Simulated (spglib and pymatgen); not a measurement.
```cif
data_Nd2O8Ta2
_chemical_formula_sum 'Nd2 Ta2 O8'
_space_group_name_H-M_alt 'P2/c'
_space_group_IT_number 13
_space_group_name_Hall '-P 2yc'
_cell_length_a 5.24773
_cell_length_b 5.60512
_cell_length_c 5.44007
_cell_angle_alpha 90.000
_cell_angle_beta 96.675
_cell_angle_gamma 90.000
loop_
_atom_site_label
_atom_site_type_symbol
_atom_site_symmetry_multiplicity
_atom_site_Wyckoff_symbol
_atom_site_fract_x
_atom_site_fract_y
_atom_site_fract_z
_atom_site_occupancy
Nd1 Nd 2 e 0.00000 0.23568 0.75000 1
Ta1 Ta 2 f 0.50000 0.31196 0.25000 1
O1 O 4 g 0.72539 0.43878 0.01007 1
O2 O 4 g 0.25698 0.09222 0.10952 1
```

Q: Decompose the zone-centre vibrations into irreducible representations and say which are IR or Raman active.

A: Point group 2/m, 12 atoms in the primitive cell, 36 modes. Γ = 8Ag + 10Bg + 8Au + 10Bu. Acoustic: Au + 2Bu. IR active: 7Au + 8Bu. Raman active: 8Ag + 10Bg. Silent: none. (Labels as in phonopy's character tables, standard setting.)

The structure is the DFT-relaxed one (GGA, GGA+U or r2SCAN) of Materials Project entry mp-3203. (spglib and pymatgen; tolerance 0.01 Å.)
